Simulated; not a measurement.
# Stack of 1T-SbTeCl under Sb2Se3 quintuple layer, shifted by two thirds of the diagonal in a perpendicular field, part 2 of 4

Wanted: the out-of-plane response of the stack of 1T-SbTeCl under Sb2Se3 quintuple layer, shifted by two thirds of the diagonal. A positive field points along +c.

Plane-wave DFT, r2SCAN-D4, built-in PAW (the session's first sound run).

So far. Step 2 (Relaxing the slab): The lattice constant a goes from 4.095 to 4.068 Å.

### Step 3. Atoms held, field 0

A sawtooth potential applies the field, turning back in the middle of the vacuum. With the dipole correction the typed value is the field outside the slab. The induced dipole is small, so the SCF threshold is tight.

The cell differs from the one that the last finished run ended in (c 57.579 → 31.461 Å).

Input file input.yaml:

```yaml
crystal:
  lattice:
    - [4.0678699016, 0.0, 0.0]
    - [-2.0339349508, 3.5228786741, 0.0]
    - [0.0, 0.0, 31.4605635149]
  atoms:
    - { symbol: Cl, position: [0.6666666667, 0.3333333333, 0.2860724346] }
    - { symbol: Sb, position: [0.0, 0.0, 0.3383344785] }
    - { symbol: Te, position: [0.3333333333, 0.6666666667, 0.3945446958] }
    - { symbol: Se, position: [0.0, 0.0, 0.4983914583] }
    - { symbol: Sb, position: [0.3333333333, 0.6666666667, 0.5469189616] }
    - { symbol: Se, position: [0.6666666667, 0.3333333333, 0.6061793576] }
    - { symbol: Sb, position: [0.0, 0.0, 0.6655989018] }
    - { symbol: Se, position: [0.3333333333, 0.6666666667, 0.7139275654] }
kpoints:
  mp_grid: { grid: [12, 12, 1] }
  band_path:
    path: [[0, 0, 0], [0.5, 0, 0], [0.33333333, 0.33333333, 0], [0, 0, 0]]
    npoints: 16
hamiltonian:
  xc: r2scan
  dispersion: d4
scf:
  occupations: { method: fermi_dirac, width: 0.02585 }
  convergence: { dr2_threshold: 1.0e-10 }
efield:
  axis: 3
  dipole_correction: true
  ramp_position: 0.97
  ramp_width: 0.06
  amplitude: 0
output:
  dos: { projected: true, e_range: [-6, 5] }
  bader: true
  write_potential: true
  write_density: true
  volumetric_format: npy
  elf: true
```

Launch:

```
> dft run input.yaml --threads 8 --pin off --max-ram 12288MiB --backend cpu --events-out ev --progress --plain --runs-dir out
```

Numbers of over 12 decimals in the logs are rounded to 6 here.

What it wrote:

```text
[...]
Crystal: 8 atoms, lattice volume = 450.849 Å³
Basis set: ecut = 500 eV, 11545 PW (Γ), exchange–correlation on 120×120×960 points (64 copies of the dense FFT grid, shifted against one another)
Bands: 70, of which v1, the nominal top of the filled ones, is band 58 counted from 1 (57 counted from 0)
Symmetry: 6 space group operations
[...]
k-points: 19 of 144 (time reversal used)
[...]
SCF iter   1: F=—  HF=-44013.786441 eV  |F-HF|=—  |Δ(HF+E_count)|=         —  Δρ=3.24e-3  dr2=7.68e-2  dr2_τ=1.30e-2  ethr=1.77e-3  p=0.085 e·Å  D=3.41e-2 V/Å  ΔV_dip=-1.07 eV  dr2_dipole=9.83e-5  V_vac-E_F(+/−)=5.25/6.32 eV  ⟨swp⟩=10.4  Hψ=6167  notcnv=0  defer=14
efield: sawtooth ramp at fractional position 0.9700 (set: `efield.ramp_position`, or a place that a band, a saddle search or an elastic batch's reference lends), width 0.0600; the density the first Hamiltonian is built on has a dipole p = 0.085 e·Å; the dipole correction subtracts the counter field D = 3.41e-2 V/Å, which shifts the + side's vacuum level by -1.07 eV against the − side's; the planar-averaged density in the ramp window peaks in size at 3.4e-6 e/Å³
[...]
SCF iter   2: F=—  HF=-44013.818448 eV  |F-HF|=—  |Δ(HF+E_count)|=   3.20e-2  Δρ=1.62e-3  dr2=2.91e-2  dr2_τ=6.27e-4  ethr=6.62e-5  p=0.082 e·Å  D=3.29e-2 V/Å  ΔV_dip=-1.03 eV  dr2_dipole=1.43e-3  V_vac-E_F(+/−)=5.28/6.31 eV  ⟨swp⟩=4.0  Hψ=3320  notcnv=0  defer=66
[...]
SCF iter  17: F=-44013.818997 eV  HF=-44013.818997 eV  |F-HF|=2.69e-10  |Δ(HF+E_count)|=  3.64e-10  Δρ=1.38e-8  dr2=7.55e-12  dr2_τ=2.58e-14  ethr=1.00e-12  p=0.098 e·Å  D=3.93e-2 V/Å  ΔV_dip=-1.24 eV  dr2_dipole=2.26e-12  V_vac-E_F(+/−)=5.19/6.43 eV  ⟨swp⟩=2.6  Hψ=3039  notcnv=0
SCF 1 converged in 17 iterations: F = -44013.818997 eV  dr2 = 7.55e-12
[...]
NSCF: frozen V_eff on 49 k-points
efield: sawtooth ramp at fractional position 0.9700 (kept from the solve that this one continues, or follows in the run), width 0.0600; the density the first Hamiltonian is built on has a dipole p = 0.098 e·Å; the dipole correction subtracts the counter field D = 3.93e-2 V/Å, which shifts the + side's vacuum level by -1.24 eV against the − side's; the planar-averaged density in the ramp window peaks in size at 4.2e-7 e/Å³
[...]
SCF converged after 17 iterations
[...]
Free energy (F): -44013.818997 eV
[...]
Internal energy: -44013.818997 eV  (E = F + TS)
E sigma→0 (E₀):  -44013.818997 eV
Entropy (-TS):   -0.000000 eV (-0.000 meV/atom)
Fermi energy:    1.127390 eV
Dipole field:    D = 0.039299 V/Å  (p = 0.097916 e·Å, saw-weighted, corrected)
Work function:   Φ+ = 5.1943 eV   Φ− = 6.4306 eV
Levels:          The Fermi level and band energies are counted from a zero that moves with the ramp; work functions are not
[...]
--- Band table (eV; the first three rows and the last of 19) ---
  k-point 0: bands = [... 54 lower, 0.1055, 0.2594, 0.2594, 0.8050, 1.3803, 2.2343, 2.2343, 2.8642, ... 8 higher]
  k-point 1: bands = [... 54 lower, 0.0865, 0.1692, 0.4723, 0.8204, 1.7191, 2.1524, 2.3580, 3.0959, ... 8 higher]
  k-point 2: bands = [... 54 lower, -0.0380, 0.0926, 0.4794, 0.7554, 2.0423, 2.6352, 2.8259, 3.0418, ... 8 higher]
  k-point 18: bands = [... 54 lower, -0.9722, -0.0485, 0.1458, 0.3903, 2.7157, 3.5597, 3.5694, 3.5905, ... 8 higher]
--- Bader charges: 8 sites ---
  site symbol  charge [e]  shift [e]
     0     Cl     -0.5911     0.0000
     1     Sb      0.9925     0.0000
     2     Te     -0.3892     0.0000
     3     Se     -0.6202     0.0001
     4     Sb      0.9958     0.0001
     5     Se     -0.7754     0.0000
     6     Sb      1.0033     0.0001
     7     Se     -0.6159     0.0001
  estimated error of the sums over rays = 3.1e-4 e
```

Wall time 77 s (8 threads of Intel Xeon Platinum 8259CL at 2.50GHz (Skylake/Cascade Lake), shared host); peak memory 3.6 GiB; 9.6 min of CPU time.

The column dr2 measures how far the density is from self-consistency, as an energy; F and HF (Harris–Foulkes) agree once it is small.

Numbers from this step:

| Property | Result |
| --- | --- |
| dipole along the normal | 0.09792 e·Å |
| gap along the path | 0.5395 eV |
| smallest direct gap along the path | 0.5753 eV |
| step between the vacuum levels | -1.236 eV |
| ionisation energy, upper face | 5.481 eV |
| electron affinity, upper face | 4.941 eV |
| ionisation energy, lower face | 6.717 eV |
| gap, the smaller of path and mesh | 0.5395 eV |

Running mean over a fixed 2.8 Å (it still follows the layers) of the planar mean; the ramp of the sawtooth is left out. Electron's electrostatic potential energy less the Fermi level against z:

| z (Å) | electron's electrostatic potential energy less the Fermi level (eV) |
| --- | --- |
| 3.5 | 6.43 |
| 4.0 | 6.43 |
| 4.5 | 6.43 |
| 5.0 | 6.43 |
| 5.5 | 6.43 |
| 6.0 | 6.42 |
| 6.5 | 6.36 |
| 7.0 | 6.00 |
| 7.5 | 4.77 |
| 8.0 | 3.08 |
| 8.5 | 1.61 |
| 9.0 | -0.184 |
| 9.5 | -2.19 |
| 10.0 | -3.47 |
| 10.5 | -3.71 |
| 11.0 | -3.38 |
| 11.5 | -2.88 |
| 12.0 | -2.05 |
| 12.5 | -0.496 |
| 13.0 | 1.04 |
| 13.5 | 2.10 |
| 14.0 | 1.90 |
| 14.5 | 1.60 |
| 15.0 | 0.647 |
| 15.5 | -1.04 |
| 16.0 | -2.87 |
| 16.5 | -4.01 |
| 17.0 | -4.12 |
| 17.5 | -3.94 |
| 18.0 | -3.44 |
| 18.5 | -2.74 |
| 19.0 | -2.13 |
| 19.5 | -2.50 |
| 20.0 | -3.26 |
| 20.5 | -3.83 |
| 21.0 | -4.10 |
| 21.5 | -4.13 |
| 22.0 | -3.33 |
| 22.5 | -1.55 |
| 23.0 | 0.338 |
| 23.5 | 2.05 |
| 24.0 | 3.45 |
| 24.5 | 4.56 |
| 25.0 | 5.06 |
| 25.5 | 5.16 |
| 26.0 | 5.19 |
| 26.5 | 5.19 |
| 27.0 | 5.19 |
| 27.5 | 5.19 |
| 28.0 | 5.19 |

The density of states has structure finer than the step of the table below, so its rows give means over 0.25 eV, whole bins alone (the curve runs from -6 to 2.24 eV). Peaks (eV: height): -4.730: 11.1, -3.710: 11.3, -2.390: 13.8, -1.920: 11.5, -1.810: 10.6, -0.930: 12.4, 2.190: 10.9.

The density of states by energy, zero at the Fermi level of the run, which the smearing sets inside the gap; means over each step:

energy (eV), density of states (states/eV a cell) and a bar:
```
    -5.75        2.5 #########
    -5.50        1.4 #####
    -5.25        2.0 #######
    -5.00        3.8 #############
    -4.75        5.3 ###################
    -4.50        5.8 ####################
    -4.25        6.4 ######################
    -4.00        7.4 ##########################
    -3.75        8.5 ##############################
    -3.50        8.3 #############################
    -3.25        7.2 #########################
    -3.00        5.4 ###################
    -2.75        4.0 ##############
    -2.50        6.2 ######################
    -2.25        5.8 ####################
    -2.00        7.7 ###########################
    -1.75        7.0 #########################
    -1.50        3.3 ############
    -1.25        3.9 ##############
    -1.00        5.3 ###################
    -0.75        6.3 ######################
    -0.50        4.3 ###############
    -0.25        0.7 ###
     0.00        0.0 
     0.25        0.0 
     0.50        0.2 #
     0.75        0.4 #
     1.00        2.3 ########
     1.25        3.3 ############
     1.50        3.7 #############
     1.75        5.8 ####################
     2.00        4.2 ###############
```

Projected DOS per atom over height of the atomic layer and energy from the Fermi level. Layers: Cl Sb Te Se Sb Se Sb Se from below.

Ten even steps from '_' (0.00 states/eV) to '@' (2.43 states/eV), each cell a mean:
```
__++::::==__==::
______--**__++--
______..==__==..
________::__::__
________________
________________
________________
::::----..--..--
::::==::..--..--
....--..__::__..
--..**--__==__::
==__**--__**__==
**__**==..==..++
--____--......--
##....==::::::==
@@--::++--::--++
##--::--::------
--::..----------
--::::::::--::::
::::......::..__
________......__
______....::....
```
Columns: height of the atomic layer (Å) from 9 to 22.5 (not evenly spaced); rows upwards: energy from the Fermi level (eV) from -5.96 to 2.23.

Electronic bands along the path, in eV, zero at the Fermi level of the run, which the smearing sets inside the gap:

| point | band 55 | band 56 | band 57 | band 58 | band 59 | band 60 | band 61 | band 62 |
| --- | --- | --- | --- | --- | --- | --- | --- | --- |
| Γ | -1.02 | -0.87 | -0.87 | -0.32 | 0.25 | 1.11 | 1.11 | 1.74 |
| halfway | -1.75 | -1.39 | -0.65 | -0.47 | 0.96 | 1.76 | 1.93 | 2.21 |
| M | -1.95 | -1.73 | -1.51 | -0.95 | 0.97 | 1.93 | 2.04 | 2.42 |
| halfway | -1.99 | -1.62 | -0.97 | -0.70 | 1.63 | 1.71 | 2.40 | 2.64 |
| K | -2.10 | -1.18 | -0.98 | -0.74 | 1.59 | 2.43 | 2.44 | 2.46 |
| halfway | -1.73 | -1.02 | -0.77 | -0.45 | 1.33 | 1.75 | 2.18 | 2.45 |
| Γ | -1.02 | -0.87 | -0.87 | -0.32 | 0.25 | 1.11 | 1.11 | 1.74 |

Electrostatic potential energy in the ca plane at fractional y = 0.667, with atoms of Te and Sb and Se within 0.2 Å of it. With pseudopotentials it is smooth inside the atoms' cores, unlike the true potential.

Values in eV, 6 rows by 16 columns, each cell a mean:
```
  7   7   7   7   7   7   6   3  -1  -2   3   5   6   3   1   3
  7   7   7   7   7   7   6   4  -1  -1   3   4   6   3   2   2
  7   7   7   7   7   7   7   6   3   0 -10  -5   5   5  -2 -15
  7   7   7   7   7   7   7   6   5  -5   2  -6   4   5 -10 -21
  7   7   7   7   7   7   7   6   4  -3  -3  -8   4   5  -8 -21
  7   7   7   7   7   7   7   5   2   1  -7  -2   5   4   0  -9
```
Columns run along c (16.0 Å, from fractional 0.06 to 0.57 of the cell; values clipped at the 3rd and 97th percentile), rows up along a (4.1 Å). Atoms in or near the plane, at fractional coordinates: Te at (0.39, 0.33), Sb at (0.55, 0.33).

Valence density in the ca plane at fractional y = 0.667, with atoms of Te and Sb and Se within 0.2 Å of it. It is the smooth field of the valence electrons, not physical close to the nuclei.

Ten steps, logarithmic in the rise over the least value, from '0' (0 e/Å³) to '9' (16 e/Å³), each cell a mean:
```
00000000000000000011111111111110000011221111
00000000000000000012222221111000000011221100
00000000000000000011211111111100000011221110
00000000000000000001111111112211000001111111
00000000000000000000000011223332100000112233
00000000000000000000000001236764210000013566
00000000000000000000000001248986310000014799
00000000000000000000000001258996310000014799
00000000000000000000000001236774210000013577
00000000000000000000000011223432100000112333
00000000000000000001111111122221000001111111
```
Columns run along c (16.0 Å, from fractional 0.06 to 0.57 of the cell), rows up along a (4.1 Å). Atoms in or near the plane, at fractional coordinates: Te at (0.39, 0.33), Sb at (0.55, 0.33).

ELF in the ca plane at fractional y = 0.667, with atoms of Te and Sb and Se within 0.2 Å of it. It is the smooth field of the valence electrons, not physical close to the nuclei.

Values, 6 rows by 16 columns, each cell a mean:
```
0.00 0.00 0.00 0.04 0.38 0.63 0.31 0.34 0.29 0.20 0.06 0.55 0.65 0.26 0.24 0.67
0.00 0.00 0.00 0.03 0.34 0.58 0.28 0.35 0.40 0.36 0.09 0.49 0.62 0.29 0.25 0.62
0.00 0.00 0.00 0.00 0.08 0.20 0.10 0.37 0.54 0.58 0.39 0.15 0.35 0.34 0.37 0.26
0.00 0.00 0.00 0.00 0.00 0.01 0.03 0.36 0.25 0.26 0.58 0.04 0.23 0.11 0.27 0.17
0.00 0.00 0.00 0.00 0.01 0.03 0.04 0.36 0.32 0.34 0.55 0.05 0.24 0.17 0.31 0.17
0.00 0.00 0.00 0.01 0.15 0.32 0.15 0.37 0.58 0.62 0.29 0.24 0.43 0.36 0.34 0.36
```
Columns run along c (16.0 Å, from fractional 0.11 to 0.62 of the cell), rows up along a (4.1 Å). Atoms in or near the plane, at fractional coordinates: Te at (0.39, 0.33), Sb at (0.55, 0.33).

The gap is 0.54 eV, with the valence edge 5.48 eV and the conduction edge 4.94 eV under the upper vacuum level. Spin-orbit coupling, left out in this run, matters for the bands of elements this heavy.

### Step 4. Single point, field 0.03 V/Å

input.yaml: that of step 3 with these lines changed.

```diff
@@ -30,6 +30,4 @@
   ramp_width: 0.06
-  amplitude: 0
+  amplitude: 0.03
 output:
-  dos: { projected: true, e_range: [-6, 5] }
-  bader: true
   write_potential: true
@@ -37,2 +35 @@
   volumetric_format: npy
-  elf: true
```

What it wrote:

```text
[...]
Crystal: 8 atoms, lattice volume = 450.849 Å³
Basis set: ecut = 500 eV, 11545 PW (Γ), exchange–correlation on 120×120×960 points (64 copies of the dense FFT grid, shifted against one another)
Bands: 70, of which v1, the nominal top of the filled ones, is band 58 counted from 1 (57 counted from 0)
Symmetry: 6 space group operations
[...]
k-point 0: bands = [... 54 lower, 0.1169, 0.2482, 0.2482, 0.8065, 1.3933, 2.2494, 2.2494, 2.8529, ... 8 higher]
  k-point 1: bands = [... 54 lower, 0.0918, 0.1580, 0.4800, 0.8203, 1.7337, 2.1672, 2.3731, 3.0867, ... 8 higher]
  k-point 2: bands = [... 54 lower, -0.0495, 0.1076, 0.4870, 0.7506, 2.0570, 2.6503, 2.8378, 3.0360, ... 8 higher]
  k-point 18: bands = [... 54 lower, -0.9822, -0.0410, 0.1595, 0.3853, 2.7282, 3.5617, 3.5736, 3.6051, ... 8 higher]
[key lines of the parts left out:]
SCF converged after 18 iterations
Free energy (F): -44013.822439 eV
Fermi energy:    1.133379 eV
Dipole field:    D = 0.052789 V/Å  (p = 0.131528 e·Å, saw-weighted, corrected)
```

It took 67 s on 8 threads; peak memory 3.4 GiB.

The dipole is 0.132 e·Å, 0.0336 e·Å from its value without field, and the gap 0.552 eV.

### Step 5. Atoms held, field -0.03 V/Å

input.yaml: that of step 4 with these lines changed.

```diff
@@ -30,3 +30,3 @@
   ramp_width: 0.06
-  amplitude: 0.03
+  amplitude: -0.03
 output:
```

What it wrote:

```text
[...]
Crystal: 8 atoms, lattice volume = 450.849 Å³
Basis set: ecut = 500 eV, 11545 PW (Γ), exchange–correlation on 120×120×960 points (64 copies of the dense FFT grid, shifted against one another)
Bands: 70, of which v1, the nominal top of the filled ones, is band 58 counted from 1 (57 counted from 0)
Symmetry: 6 space group operations
[...]
k-point 0: bands = [... 54 lower, 0.0940, 0.2704, 0.2704, 0.8036, 1.3676, 2.2192, 2.2192, 2.8753, ... 8 higher]
  k-point 1: bands = [... 54 lower, 0.0811, 0.1803, 0.4644, 0.8210, 1.7046, 2.1378, 2.3429, 3.1042, ... 8 higher]
  k-point 2: bands = [... 54 lower, -0.0267, 0.0775, 0.4709, 0.7609, 2.0276, 2.6202, 2.8135, 3.0477, ... 8 higher]
  k-point 18: bands = [... 54 lower, -0.9623, -0.0567, 0.1321, 0.3958, 2.7030, 3.5457, 3.5758, 3.5770, ... 8 higher]
[key lines of the parts left out:]
SCF converged after 18 iterations
Free energy (F): -44013.816564 eV
Fermi energy:    1.121888 eV
Dipole field:    D = 0.025808 V/Å  (p = 0.064303 e·Å, saw-weighted, corrected)
```

Elapsed: 67 s, on 8 threads; peak memory 3.4 GiB; 8.4 min of CPU time.

The dipole is 0.0643 e·Å, -0.0336 e·Å from its value without field, and the gap 0.527 eV.

### Step 6. Single point, field 0.15 V/Å

input.yaml: that of step 5 with these lines changed.

```diff
@@ -28,5 +28,5 @@
   dipole_correction: true
-  ramp_position: 0.97
-  ramp_width: 0.06
-  amplitude: -0.03
+  ramp_position: 0.965
+  ramp_width: 0.0757
+  amplitude: 0.15
 output:
```

What it wrote:

```text
[...]
Crystal: 8 atoms, lattice volume = 450.849 Å³
Basis set: ecut = 500 eV, 11545 PW (Γ), exchange–correlation on 120×120×960 points (64 copies of the dense FFT grid, shifted against one another)
Bands: 70, of which v1, the nominal top of the filled ones, is band 58 counted from 1 (57 counted from 0)
Symmetry: 6 space group operations
[...]
k-point 0: bands = [... 54 lower, 0.1586, 0.1985, 0.1985, 0.8102, 1.4423, 2.3063, 2.3063, 2.8023, ... 8 higher]
  k-point 1: bands = [... 54 lower, 0.1072, 0.1078, 0.5048, 0.8224, 1.7886, 2.2224, 2.4300, 3.0400, ... 8 higher]
  k-point 2: bands = [... 54 lower, -0.1004, 0.1640, 0.5016, 0.7393, 2.1119, 2.7071, 2.8696, 3.0165, ... 8 higher]
  k-point 18: bands = [... 54 lower, -1.0278, -0.0236, 0.2114, 0.3695, 2.7725, 3.5276, 3.6251, 3.6595, ... 8 higher]
[key lines of the parts left out:]
SCF converged after 19 iterations
Free energy (F): -44013.846280 eV
Fermi energy:    1.158461 eV
Dipole field:    D = 0.106674 V/Å  (p = 0.265783 e·Å, saw-weighted, corrected)
```

It took 64 s on 8 threads; peak memory 3.4 GiB; 7.9 min of CPU time.

The dipole is 0.266 e·Å, 0.168 e·Å from its value without field, and the gap 0.597 eV.

### Step 7. Single point, field 0.25 V/Å

input.yaml: that of step 6 with these lines changed.

```diff
@@ -30,3 +30,3 @@
   ramp_width: 0.0757
-  amplitude: 0.15
+  amplitude: 0.25
 output:
```

What it wrote:

```text
[...]
Crystal: 8 atoms, lattice volume = 450.849 Å³
Basis set: ecut = 500 eV, 11545 PW (Γ), exchange–correlation on 120×120×960 points (64 copies of the dense FFT grid, shifted against one another)
Bands: 70, of which v1, the nominal top of the filled ones, is band 58 counted from 1 (57 counted from 0)
Symmetry: 6 space group operations
[...]
k-point 0: bands = [... 54 lower, 0.1538, 0.1538, 0.1912, 0.8141, 1.4828, 2.3521, 2.3521, 2.7571, ... 8 higher]
  k-point 1: bands = [... 54 lower, 0.0628, 0.1150, 0.5211, 0.8309, 1.8328, 2.2669, 2.4759, 2.9955, ... 8 higher]
  k-point 2: bands = [... 54 lower, -0.1456, 0.2090, 0.4944, 0.7453, 2.1558, 2.7529, 2.8694, 3.0201, ... 8 higher]
  k-point 18: bands = [... 54 lower, -1.0691, -0.0238, 0.2537, 0.3663, 2.8047, 3.4987, 3.6655, 3.7024, ... 8 higher]
[key lines of the parts left out:]
SCF converged after 17 iterations
Free energy (F): -44013.878445 eV
Fermi energy:    1.184406 eV
Dipole field:    D = 0.151502 V/Å  (p = 0.377475 e·Å, saw-weighted, corrected)
```

The job ended after 61 s (8 threads; peak memory 3.4 GiB; 7.6 min of CPU time).

The dipole is 0.377 e·Å, 0.280 e·Å from its value without field, and the gap 0.630 eV.

### Step 8. Single point, field -0.25 V/Å

input.yaml: that of step 7 with these lines changed.

```diff
@@ -30,4 +30,6 @@
   ramp_width: 0.0757
-  amplitude: 0.25
+  amplitude: -0.25
 output:
+  dos: { projected: true, e_range: [-6, 5] }
+  bader: true
   write_potential: true
@@ -35 +37,2 @@
   volumetric_format: npy
+  elf: true
```

What it wrote:

```text
[...]
Crystal: 8 atoms, lattice volume = 450.849 Å³
Basis set: ecut = 500 eV, 11545 PW (Γ), exchange–correlation on 120×120×960 points (64 copies of the dense FFT grid, shifted against one another)
Bands: 70, of which v1, the nominal top of the filled ones, is band 58 counted from 1 (57 counted from 0)
Symmetry: 6 space group operations
[...]
--- Bader charges: 8 sites ---
  site symbol  charge [e]  shift [e]
     0     Cl     -0.5791     0.0000
     1     Sb      1.0007     0.0000
     2     Te     -0.4007     0.0000
     3     Se     -0.6092     0.0001
     4     Sb      0.9925     0.0001
     5     Se     -0.7751     0.0000
     6     Sb      1.0048     0.0001
     7     Se     -0.6340     0.0001
  estimated error of the sums over rays = 3.1e-4 e
[key lines of the parts left out:]
SCF converged after 18 iterations
Free energy (F): -44013.829608 eV
Fermi energy:    1.110792 eV
Dipole field:    D = -0.073494 V/Å  (p = -0.183113 e·Å, saw-weighted, corrected)
```

Wall time 70 s (8 threads); peak memory 3.6 GiB.

The dipole is -0.183 e·Å, -0.281 e·Å from its value without field, and the gap 0.430 eV.

(Part 2 of 4 ends here.)

[Logs are printed without paths, hosts, clocks, repeated set-up lines and the standing remarks that a program may print on its own settings, such as how far it seeks lower states.]

[Hosts, paths, dates, database ids (printed as entryN), source tags and the programs' standing remarks are cut or masked in the printed files.]

[Maps of the electrostatic potential energy from the program leave out the sawtooth potential of an applied field or a dipole correction, so their vacuum need not be flat; planar profiles and work functions include it.]

[The density of states shown here was stored with 400 of the rows of the run's finer table, so its peaks can read low, often by over a quarter, or be missed, and its means over a window can be off by a tenth or more.]
